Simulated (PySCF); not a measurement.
Gas-phase reaction: 2 GaH(CH3)2 + Ga2H6 ⇌ 4 CH4 + 4 GaH

Computed with PySCF and rigid-rotor harmonic-oscillator thermochemistry at 1 bar. † marks an energy on the PBE0/def2-TZVP geometry and frequencies. CCSD(T) freezes the core. All species are closed-shell singlets. B3LYP is the form with VWN-RPA correlation. Ga: all electrons, no relativistic terms. Methyl groups turn as free rotors in GaH(CH3)2. GaH(CH3)2, Ga2H6, GaH: computed as isolated molecules; such fragments, hydroxides, amides, oligomers or adducts are transient or little studied in the gas. CCSD(T) isn't extrapolated to the basis-set limit; its ΔH°(298 K) is 294.1 kJ in def2-SVP and 366.6 kJ in def2-TZVPP. The harmonic model lacks anharmonicity and excited electronic states, which grow with temperature; levels with a mode under 35 cm⁻¹ are left out.

ΔH° and ΔS° at 298 K: B3LYP/def2-TZVP† 204 kJ, 607 J/K; CCSD(T)/def2-SVP† 294 kJ, 607 J/K; HF/def2-TZVP† 179 kJ, 607 J/K.

Q: With the heat capacities included, give log10 K (1 bar) at 500, 1000, 1200, 1400, 2000 K from B3LYP/def2-TZVP†, CCSD(T)/def2-SVP†, HF/def2-TZVP†.

A: 
| T (K) | B3LYP/def2-TZVP† | CCSD(T)/def2-SVP† | HF/def2-TZVP† |
|---|---|---|---|
| 500 | 10.3 | 0.9 | 12.9 |
| 1000 | 20.1 | 15.5 | 21.5 |
| 1200 | 21.6 | 17.7 | 22.7 |
| 1400 | 22.5 | 19.2 | 23.5 |
| 2000 | 24.0 | 21.6 | 24.6 |
